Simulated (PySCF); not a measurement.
Gas-phase reaction: 2 SnO + 3 H₂ + 3 F₂ → 2 SnHF₃ + 2 H₂O

Method: PySCF energies plus ideal-gas RRHO corrections (1 bar). † marks an energy on the PBE0/def2-TZVP geometry and frequencies; other levels use their own. CCSD(T) freezes the core. All species are closed-shell singlets. Sn: scalar-relativistic def2 core potential, no spin-orbit coupling. SnHF₃: computed as isolated molecules; such fragments, hydroxides, amides, oligomers or adducts are transient or little studied in the gas. CCSD(T) isn't extrapolated to the basis-set limit; its ΔH°(298 K) is -2006.0 kJ in def2-SVP and -2076.3 kJ in def2-TZVPP. The harmonic model lacks anharmonicity and excited electronic states, which grow with temperature; levels with a mode under 35 cm⁻¹ are left out. Warning, large T1 diagnostic: SnO (CCSD(T)/def2-SVP†).

ΔH° and ΔS° at 298 K: CCSD(T)/def2-SVP† -2006 kJ, -459 J/K; PBE/def2-SVP -1876 kJ, -456 J/K; PBE/def2-TZVP† -1944 kJ, -459 J/K; PBE0/def2-QZVP† -2150 kJ, -459 J/K.

With the heat capacities included, give log10 K (1 bar) at 500, 1000, 1200, 1400, 1600 K from CCSD(T)/def2-SVP†, PBE/def2-SVP, PBE/def2-TZVP†, PBE0/def2-QZVP†.


| T (K) | CCSD(T)/def2-SVP† | PBE/def2-SVP | PBE/def2-TZVP† | PBE0/def2-QZVP† |
|---|---|---|---|---|
| 500 | 185.5 | 172.1 | 179.1 | 200.5 |
| 1000 | 80.7 | 74.0 | 77.5 | 88.2 |
| 1200 | 63.3 | 57.7 | 60.6 | 69.5 |
| 1400 | 50.8 | 46.1 | 48.5 | 56.2 |
| 1600 | 41.5 | 37.4 | 39.5 | 46.2 |
